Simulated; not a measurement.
Converging shifted k-point meshes: Sr₂BBrN₂ (R3m, 6 atoms in the cell)

```xyz
6
Lattice="2.0684 1.1942 8.8691 -2.0684 1.1942 8.8691 0.0000 -2.3884 8.8691" Properties=species:S:1:pos:R:3 pbc="T T T"
Sr     0.0000     0.0000     6.6443
Sr     0.0000     0.0000    20.0131
B      0.0000     0.0000    13.3037
Br     0.0000     0.0000     0.0000
N      0.0000     0.0000    11.9580
N      0.0000     0.0000    14.6495
```

Method: PBEsol, default PAW files made with PBE (plane waves).

Base settings: basis.ecutwfc = 420 eV; kpoints.mp_grid.grid = 7 7 7; hamiltonian.xc = pbesol; hamiltonian.pseudopotentials = {kind: paw} (the program's default PAW files); scf.occupations.method = fixed.

In this ladder: kpoints.mp_grid.shift = 0.5 0.5 0.5.

Shifted meshes do not hold Γ, so a gap read on them misses any band edge there.

Only quantities that move along the ladder and can be compared are tabulated.

The count of work is k-points × plane waves × bands × iterations; it is no time. Core times come from one kind of shared machine, to one figure; runs under 30 s give none.

The starting cell comes from a database of computed structures (which also holds hypothetical and non-ambient phases and stackings), without a prior relaxation at this level. Its lattice was rescaled by up to half a per cent. One atom was moved a little off its site on purpose. The program's pressure includes its estimate of the finite-basis (Pulay) stress.

```tsv
kpoints.mp_grid.grid	free energy less the last step's (meV/atom)	pressure (GPa)	largest difference of a force vector from the last step's (eV/Å)	gap on the mesh (eV)	count of work / last	core time / last (rough)
2 2 2	38.41	-1.26	0.116	2.558	0.0023	–
3 3 3	4.08	-1.58	0.005	2.499	0.0078	–
4 4 4	0.53	-1.64	0.001	2.347	0.013	–
5 5 5	0.07	-1.65	0.000	2.359	0.025	–
6 6 6	0.00	-1.65	0.000	2.307	0.036	–
7 7 7	0.00	-1.65	0.000	2.318	0.057	–
8 8 8	0.00	-1.65	0.000	2.293	0.078	–
9 9 9	0.00	-1.65	0.000	2.301	0.11	–
10 10 10	0.00	-1.65	0.000	2.287	0.14	–
11 11 11	0.00	-1.65	0.000	2.293	0.19	0.2
12 12 12	0.00	-1.65	0.000	2.283	0.24	0.2
13 13 13	0.00	-1.65	0.000	2.288	0.30	0.3
15 15 15	0.00	-1.65	0.000	2.284	0.45	0.4
16 16 16	0.00	-1.65	0.000	2.280	0.53	0.5
18 18 18	0.00	-1.65	0.000	2.279	0.74	0.7
20 20 20	0.00	-1.65	0.000	2.278	1.0	1
```

Coarsest kpoints.mp_grid.grid that holds the forces within 0.02 eV/Å of the last step, with all finer ones: 3 3 3, at 0.0078 of the last step's count of work; the step before is off by 0.12 eV/Å.

Coarsest kpoints.mp_grid.grid that holds the pressure within 0.1 GPa of the last step, with all finer ones: 3 3 3, at 0.0078 of the last step's count of work; the step before is off by 0.38 GPa.

Coarsest kpoints.mp_grid.grid that holds the free energy within 5 meV/atom of the last step, with all finer ones: 3 3 3, at 0.0078 of the last step's count of work; the step before is off by 38 meV/atom.

The gap on the mesh jumps up and down from mesh to mesh; it is no smooth measure of convergence.

Keys are those of the program.
